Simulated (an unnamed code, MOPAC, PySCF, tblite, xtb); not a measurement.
Energy landscape of H2Al, doublet: map of symmetric stretch and bend. Scanned: Al-H bond length and H-Al-H angle.

- GFN2-xTB, 300 K electronic temperature (tblite)
- UHF/cc-pVDZ (PySCF)
- B3LYP = unrestricted B3LYP/cc-pVDZ (PySCF)
- M06-2X = unrestricted M06-2X/cc-pVDZ (PySCF)
- UKS-PBE/cc-pVDZ = unrestricted PBE/cc-pVDZ (unnamed code)
- MP2 on UHF/cc-pVDZ, 5 core orbitals frozen (PySCF)
- CCSD on UHF/cc-pVDZ, 5 core orbitals frozen (PySCF)
- CCSD(T) on UHF/cc-pVDZ, 5 core orbitals frozen (PySCF)
- PM7, unrestricted, heats of formation (MOPAC)
- PM3, unrestricted, heats of formation (MOPAC)
- GFN1-xTB (xtb)
- UKS-B3LYP/6-31G* = unrestricted B3LYP/6-31G*, spherical d (PySCF)
- UMP2/3-21G = unrestricted MP2 (frozen core)/3-21G run with PySCF
- UHF/LANL2DZ = unrestricted Hartree-Fock/LANL2DZ, with its core potentials past Ne run with PySCF 2.14.0
- UHF/6-31G* = unrestricted Hartree-Fock/6-31G*, spherical d (PySCF)

Energies in kJ/mol at chosen points (x: Al-H bond length (Å); y: H-Al-H angle (°)), relative to x = 1.60, y = 120:

| method | (1.84, 100) | (1.84, 120) | (1.76, 180) | (1.36, 70) | (1.76, 130) | (1.68, 70) | (1.44, 170) |
|---|---|---|---|---|---|---|---|
| GFN2-xTB | 45.9 | 36.6 | 25.6 | 179.1 | 19.4 | 84.0 | 48.7 |
| UHF | 66.6 | 54.8 | 156.2 | 252.6 | 33.5 | 130.0 | 121.9 |
| B3LYP | 52.1 | 42.4 | 131.8 | 236.0 | 25.7 | 111.7 | 108.3 |
| M06-2X | 56.5 | 47.5 | 143.2 | 229.2 | 29.5 | 108.9 | 110.7 |
| UKS-PBE/cc-pVDZ | 44.2 | 34.9 | 113.8 | 237.0 | 20.2 | 103.5 | 106.1 |
| MP2 | 65.1 | 54.1 | 147.3 | 241.0 | 32.6 | 121.2 | 114.2 |
| CCSD | 58.8 | 48.3 | 135.5 | 240.8 | 28.9 | 116.2 | 112.6 |
| CCSD(T) | 57.7 | 47.3 | 133.8 | 240.2 | 28.3 | 114.8 | 112.4 |
| PM7 | 29.6 | 42.6 | 140.1 | 245.2 | 28.7 | 31.2 | 131.0 |
| PM3 | 9.8 | 27.1 | 44.7 | 4.1 | 24.1 | -53.3 | 18.2 |
| GFN1-xTB | -4.0 | -7.1 | 11.4 | 227.6 | -7.2 | 68.4 | 153.3 |
| UKS-B3LYP/6-31G* | 54.4 | 45.2 | 134.7 | 237.2 | 27.7 | 111.1 | 110.5 |
| UMP2/3-21G | 51.7 | 42.1 | 123.1 | 261.2 | 24.3 | 112.3 | 113.2 |
| UHF/LANL2DZ | 59.9 | 49.9 | 132.5 | 258.0 | 30.2 | 123.1 | 110.8 |
| UHF/6-31G* | 69.5 | 58.3 | 157.6 | 251.4 | 35.9 | 128.5 | 122.6 |
